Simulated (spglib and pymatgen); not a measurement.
Simulated powder pattern, Cu Kα1, λ = 1.54056 Å (kinematic, ideal powder, no thermal factors, no anomalous dispersion; the 14 strongest lines at most, above 1 %, up to 2θ = 90°):

| 2θ (°) | I/Imax (%) |
|---|---|
| 9.97 | 79 |
| 22.78 | 51 |
| 25.10 | 28 |
| 25.87 | 33 |
| 26.38 | 67 |
| 27.93 | 100 |
| 27.97 | 25 |
| 28.31 | 26 |
| 29.27 | 38 |
| 30.22 | 79 |
| 32.91 | 36 |
| 33.71 | 35 |
| 33.82 | 27 |
| 35.66 | 36 |

Which structure gives this pattern?
A) Ba2VN3, Cmce (No. 64), a = 5.9109 Å, b = 11.6685 Å, c = 13.0576 Å, α = β = γ = 90.00°
B) Ba6Ga5N, R-3c, hexagonal axes (No. 167), a = b = 7.9618 Å, c = 42.0594 Å, α = β = 90.00°, γ = 120.00°
C) Sr2CrN3, Cmce (No. 64), a = 5.6242 Å, b = 10.9508 Å, c = 12.2854 Å, α = β = γ = 90.00°
D) Ba5CrN5, C2/m (No. 12), a = 10.6275 Å, b = 11.8192 Å, c = 9.4846 Å, α = γ = 90.00°, β = 110.88°

D, Ba5CrN5, C2/m (No. 12), a = 10.6275 Å, b = 11.8192 Å, c = 9.4846 Å, α = γ = 90.00°, β = 110.88°

Other candidates: Ba6Ga5N, DFT-relaxed, Materials Project mp-16859; Sr2CrN3, DFT-relaxed, Materials Project mp-1029923; Ba2VN3, DFT-relaxed, Materials Project mp-17696.

Structure: Materials Project mp-29082, relaxed with DFT. (spglib and pymatgen; tolerance 0.01 Å.)
